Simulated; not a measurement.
Troubleshooting the program: a failed run on MnCrTe2 (P-3m1, 4 atoms in the cell). The aim is a self-consistent single point with DFT, PBEsol, plane waves, default PAW files made with PBE.

Cell that was meant: a = 4.1753 Å, b = 4.1753 Å, c = 5.9004 Å, α = 90.00°, β = 90.00°, γ = 120.00°.

Part of the input:

Input for the program:
```yaml
    - [-2.087645, 3.615907, 0.000000]
    - [0.000000, 0.000000, 5.900380]
  atoms:
    - { symbol: Mn, position: [0.000000, 0.000000, 0.000000], spin: 4.0 }
    - { symbol: Cr, position: [0.000000, 0.000000, 2.950190], spin: 3.0 }
    - { symbol: Te, position: [-0.000002, 2.410606, 1.507075] }
    - { symbol: Te, position: [2.087647, 1.205301, 4.393305] }
basis:
  ecutwfc: 420.0 eV
kpoints:
```

Log, with long lists cut:

```
SCF iter   1: F=—  HF=-15462.259395 eV  |F-HF|=—  |Δ(HF+E_count)|=         —  Δρ=2.90e-1 (↑2.90e-1 ↓2.57e-1)  dr2=2.62e1  dr2_m=3.91e1  M=0.755 μB ∫|m|=0.803 μB  β_m=0.30  ethr=3.10e-3  ⟨swp⟩=13.6  Hψ=24570  notcnv=0  defer=7
Mixer restart at iter 1: flushing history
all-band conjugate gradients solve this SCF's bands
preconditioner: auto → Kerker (q_TF=auto, 2.561 Å⁻¹)
   [... lines left out ...]
SCF iter  14: F=—  HF=-15478.264851 eV  |F-HF|=—  |Δ(HF+E_count)|=   1.71e-8  Δρ=1.08e-6 (↑1.08e-6 ↓1.07e-6)  dr2=8.17e-9  dr2_m=1.45e-11  M=-0.000 μB ∫|m|=0.000 μB  β_m=0.94  ethr=8.16e-11  ⟨swp⟩=4.8  Hψ=6929  notcnv=0  defer=121
SCF iter  15: F=-15478.264851 eV  HF=-15478.264851 eV  |F-HF|=3.47e-9  |Δ(HF+E_count)|=   1.09e-9  Δρ=8.15e-7 (↑8.15e-7 ↓7.48e-7)  dr2=4.03e-9  dr2_m=2.51e-12  M=0.000 μB ∫|m|=0.000 μB  ethr=1.34e-11  ⟨swp⟩=23.5  Hψ=30921  notcnv=0
Error: refused after 15 iterations: one_centre_occupation = 3.05e0 (threshold 2.00e0); read on the Mn atom at site 0 (counted from 0), in its partial waves of l = 1. The loop had accepted its state. The figure is how many electrons the atom's PAW partial-wave expansion lays in one spin orbital inside its sphere. Of a state that the partial waves describe, at an atom whose sphere does not reach far into another's, it is at most what a level can hold: about one, and more with the corrected tetrahedra; the threshold leaves room over one. Most likely the run has filled a ghost state, a level that the dataset's projectors bind and the atom lacks (a dataset that is sound under one [...]
```

Q: What caused this, and what should be changed?

A: The fault is fractional and Cartesian coordinates mixed up. Numbers meant as fractions of the cell vectors were read as lengths, or the reverse, so the atoms sit in the wrong places. To fix it, make label and numbers agree, by changing either. The run ended without a result after 15 iterations.

An input that runs soundly differs in these lines (not the only fix; some lines may just follow from the change or write a value another way):
```diff
-    - { symbol: Mn, position: [0.000000, 0.000000, 0.000000], spin: 4.0 }
-    - { symbol: Cr, position: [0.000000, 0.000000, 2.950190], spin: 3.0 }
-    - { symbol: Te, position: [-0.000002, 2.410606, 1.507075] }
-    - { symbol: Te, position: [2.087647, 1.205301, 4.393305] }
+    - { symbol: Mn, position_ang: [0.000000, 0.000000, 0.000000], spin: 4.0 }
+    - { symbol: Cr, position_ang: [0.000000, 0.000000, 2.950190], spin: 3.0 }
+    - { symbol: Te, position_ang: [-0.000002, 2.410606, 1.507075] }
+    - { symbol: Te, position_ang: [2.087647, 1.205301, 4.393305] }
```

With that input, the run converged in 22 iterations: free energy E − TS (on the zero of these files) -21020.9019 eV; Fermi level (on the code's own zero) 12.25 eV; pressure -2.97 GPa; largest force (vector length) 0.044 eV/Å; size of the cell's spin moment 0.74 μB (DFT, PBEsol, plane waves, default PAW files made with PBE).

On the sound input: the starting cell comes from a database of computed structures (which also holds hypothetical and non-ambient phases and stackings), without a prior relaxation at this level. The magnetic order is the one reached from the typed start; others were not searched systematically. The program warned that a starting moment was not kept. The program's pressure includes its estimate of the finite-basis (Pulay) stress. Without a gap this mesh is coarse (it stands for a supercell whose shortest vector is 18 Å).
